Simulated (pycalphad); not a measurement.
Source of the numbers: pycalphad with the COST 507 light-alloy database (1999); pressure 1 atm. No gas phase is included, though pure Mg would boil below 1650 K. The data set is of 1999 and partly superseded. Diffusion is slow at the low end, where real alloys seldom reach equilibrium.

Molar enthalpy of Al-5.09Mn-2.89Mg (at.%) in equilibrium (SER reference):

```
T (K)  H (kJ/mol)                    phases
-----  ----------  ------------------------
1650        48.77                    liquid
1575        46.32                    liquid
1500        43.87                    liquid
1425        41.43                    liquid
1350        38.99                    liquid
1275        36.56                    liquid
1200        34.13                    liquid
1125        31.71                    liquid
1100        30.91                    liquid
1050        27.63            liquid + AL4MN
975         23.48            liquid + AL4MN
900         14.07      fcc + AL6MN + liquid
850          9.51               fcc + AL6MN
825          8.68               fcc + AL6MN
750          6.32               fcc + AL6MN
675          4.08               fcc + AL6MN
600          1.91               fcc + AL6MN
525         -0.18               fcc + AL6MN
450         -2.31   fcc + AL6MN + ALMG_BETA
375         -4.51  AL12MN + fcc + ALMG_BETA
```

Cooling from 1100 K to 850 K, across the freezing range, releases 21.4 kJ/mol, or 755 J/g. The slope is 32 J/(mol K) in the liquid and 33 J/(mol K) just below the solidus, where it includes any heat of precipitation. Liquidus 1088 K, solidus 868 K. Changes were sought between steps of 25 K, so a narrower field can be missed.

Database names, with the compositions (at.%) that they take in these runs: AL4MN: Al 80 Mn 20; AL6MN: Al 86 Mn 14; ALMG_BETA: Al 61 Mg 39; AL12MN: Al 92 Mn 8.
